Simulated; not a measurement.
## CrGe: a form to analyse

CrGe is taken in the cubic space group Pm-3m (No. 221), the CsCl type structure, Pearson symbol cP2. Lattice parameters: a = b = c = 3.0197 Å, α = β = γ = 90.00°. Cr on 1a is surrounded by 8 Ge at 2.615 Å and 6 Cr at 3.020 Å. Ge on 1b is surrounded by 8 Cr at 2.615 Å and 6 Ge at 3.020 Å. (Neighbours: up to the widest gap in distance over summed covalent radii, below 1.35, at either atom; cation-cation and far metal-metal contacts left out.)

Task: Which lines does a powder of this crystal give with Co Kα radiation (λ = 1.79026 Å)?

Result: Simulated powder pattern, Co Kα, λ = 1.79026 Å (kinematic, ideal powder, no thermal factors, no anomalous dispersion; the 30 strongest lines at most, above 1 %, up to 2θ = 90°):

```
2θ (°)  I/Imax (%)    hkl
------  ----------  -----
34.49          3.6  (100)
49.57          100  (110)
61.78          1.2  (111)
72.72           16  (200)
83.03          2.0  (210)
```

The structure was relaxed: PBE, magnetic, in a state not proven the lowest, no dispersion term. The cell is a decorated prototype, which may or may not be a known phase. Analysis: spglib and pymatgen, 0.01 Å.
